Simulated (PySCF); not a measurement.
Computed shifts of a molecule C₃H₁₀N₂Si, PySCF with PBE/pcSseg-1, GIAO, gas phase, atoms alike by connectivity averaged where their shifts nearly agree, in ppm (number of nuclei): ¹⁵N: 373.0 (1), 37.1 (1). ¹³C: 172.0 (1), 57.5 (1), 53.3 (1). ²⁹Si: -66.3 (1). ¹H: 8.10 (1), 4.19 (3), 4.13 (1), 3.98 (1), 3.69 (1), 3.50 (1), 0.80 (1), 0.32 (1). References: ¹⁵N against NH3 (σ = 267.0 ppm); ¹³C against TMS (σ = 182.0 ppm); ²⁹Si against TMS (σ = 335.4 ppm); ¹H against TMS (σ = 31.49 ppm), references at their B3LYP-D3(BJ)/def2-TZVP geometries, non-relativistic. The structure is a stationary point at B3LYP-D3(BJ)/def2-SVP. The values are those of a single conformer.

Question: Which molecule gave these data?
(A) NC/C=N/C[SiH3]
(B) N[SiH2][C@@H]1CCN1
(C) C/C=N\[SiH2]NC
(D) N[SiH2]C1(N)CC1

Answer: A, NC/C=N/C[SiH3]
